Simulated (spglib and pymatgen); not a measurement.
# CsLiH4N2 structure problem

Space group P6₂22 (No. 180); a = b = 6.503 Å, c = 8.511 Å, α = β = 90.00°, γ = 120.00°

| atom | site | symmetry | x | y | z |
|---|---|---|---|---|---|
| Cs | 3d | 222 | 0.5000 | 0.0000 | 0.5000 |
| Li | 3a | 222 | 0.0000 | 0.0000 | 0.0000 |
| H | 12k | 1 | 0.3941 | 0.0882 | 0.1213 |
| N | 6j | ..2 | 0.2812 | 0.1406 | 0.1667 |

Task: List the strongest reflections for Cu Kα radiation (λ = 1.54184 Å).

Result: Simulated powder pattern, Cu Kα, λ = 1.54184 Å (kinematic, ideal powder, no thermal factors, no anomalous dispersion; the 30 strongest lines at most, above 1 %, up to 2θ = 90°):

```
2θ (°)  I/Imax (%)         hkl
------  ----------  ----------
15.74          9.9  (1 0 -1 0)
18.90          100  (1 0 -1 1)
26.25           49  (1 0 -1 2)
27.43          8.6  (1 1 -2 0)
29.41           69  (1 1 -2 1)
31.54           21      (0003)
31.78           37  (2 0 -2 0)
34.72           44  (1 1 -2 2)
35.43          5.7  (1 0 -1 3)
42.28          7.1  (1 1 -2 3)
43.84           24  (2 1 -3 1)
45.38           24  (2 0 -2 3)
45.58           11  (1 0 -1 4)
47.78           19  (2 1 -3 2)
49.74           13  (3 0 -3 1)
51.32           13  (1 1 -2 4)
53.34           10  (3 0 -3 2)
53.85          5.9  (2 1 -3 3)
56.48          6.3  (1 0 -1 5)
56.62           10  (2 2 -4 0)
60.24           11  (3 1 -4 1)
61.49          7.4  (1 1 -2 5)
61.64          9.3  (2 1 -3 4)
63.44          9.4  (3 1 -4 2)
66.26           11  (2 2 -4 3)
70.89          6.0  (2 1 -3 5)
74.25          6.2  (3 2 -5 1)
74.97          6.6  (2 0 -2 6)
75.51          5.7  (3 1 -4 4)
78.67          6.2  (4 1 -5 1)
```

Coordinates from mp-642740 of the Materials Project (computed, not measured). Worked out with spglib and pymatgen to 0.01 Å.
